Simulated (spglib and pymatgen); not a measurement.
An unreduced description of a crystal follows.

```yaml
crystal:
  lattice:
    - [-3.24005, 0.00000, 10.08023]
    - [3.24005, 0.00000, 0.00000]
    - [1.62002, 1.62002, 5.04012]
  atoms:
    - { symbol: Mg, position: [0.63875, 0.62742, 0.51643] }
    - { symbol: Mg, position: [0.93319, 0.92186, 0.51643] }
    - { symbol: Pd, position: [0.28597, 0.27464, 0.51643] }
```

### Question
Reduce this cell to its standard setting and name the space group.

### Answer
Tetragonal, point group 4/mmm, Pearson symbol tI6; the primitive cell holds 3 atoms. Sites, in one of the equivalent choices of origin:

Space group I4/mmm (No. 139); a = 3.2401 Å, b = 3.2401 Å, c = 10.0802 Å, α = 90.00°, β = 90.00°, γ = 90.00°

```csv
atom,site,symmetry,x,y,z
Mg,4e,4mm,0.0000,0.0000,0.3528
Pd,2a,4/mmm,0.0000,0.0000,0.0000
```

The structure is the DFT-relaxed one (GGA, GGA+U or r2SCAN) of Materials Project entry mp-1185771. By spglib and pymatgen, symprec 0.01 Å.
